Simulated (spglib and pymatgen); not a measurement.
LiCeGe₂: a form to analyse

Space group Pnma (No. 62); a = 7.853 Å, b = 3.973 Å, c = 10.712 Å, α = β = γ = 90.00°

```
atom  site  symmetry       x       y       z
----  ----  --------  ------  ------  ------
Li      4c       .m.  0.4922  0.2500  0.1085
Ce      4c       .m.  0.1352  0.2500  0.8678
Ge      4c       .m.  0.1601  0.2500  0.1867
Ge      4c       .m.  0.2231  0.2500  0.5694
```

Q: Which reflections appear in the electron diffraction pattern down [211]?

A: one of each Friedel pair, out to 0.89 1/Å (kinematic intensities, thin crystal, no double diffraction; above 0.5 % of the strongest):

```json
[
 {"hkl": "0 1 -1", "g (1/Å)": "0.268", "d (Å)": "3.725", "I (%)": "21"},
 {"hkl": "1 -1 -1", "g (1/Å)": "0.297", "d (Å)": "3.366", "I (%)": "5.2"},
 {"hkl": "1 1 -3", "g (1/Å)": "0.397", "d (Å)": "2.516", "I (%)": "100"},
 {"hkl": "2 0 -4", "g (1/Å)": "0.452", "d (Å)": "2.212", "I (%)": "1.0"},
 {"hkl": "2 -1 -3", "g (1/Å)": "0.455", "d (Å)": "2.200", "I (%)": "32"},
 {"hkl": "2 1 -5", "g (1/Å)": "0.588", "d (Å)": "1.700", "I (%)": "5.2"},
 {"hkl": "2 -2 -2", "g (1/Å)": "0.594", "d (Å)": "1.683", "I (%)": "0.7"},
 {"hkl": "1 2 -4", "g (1/Å)": "0.640", "d (Å)": "1.564", "I (%)": "1.2"},
 {"hkl": "3 -1 -5", "g (1/Å)": "0.654", "d (Å)": "1.530", "I (%)": "7.5"},
 {"hkl": "3 0 -6", "g (1/Å)": "0.678", "d (Å)": "1.475", "I (%)": "2.8"},
 {"hkl": "3 -2 -4", "g (1/Å)": "0.734", "d (Å)": "1.362", "I (%)": "4.2"},
 {"hkl": "1 -3 1", "g (1/Å)": "0.771", "d (Å)": "1.296", "I (%)": "0.7"},
 {"hkl": "2 2 -6", "g (1/Å)": "0.795", "d (Å)": "1.258", "I (%)": "0.7"},
 {"hkl": "0 3 -3", "g (1/Å)": "0.805", "d (Å)": "1.242", "I (%)": "28"},
 {"hkl": "4 -1 -7", "g (1/Å)": "0.866", "d (Å)": "1.155", "I (%)": "11"},
 {"hkl": "3 -3 -3", "g (1/Å)": "0.891", "d (Å)": "1.122", "I (%)": "1.9"}
]
```

Structure: Materials Project mp-20428, relaxed with DFT. Analysis: spglib and pymatgen, 0.01 Å.
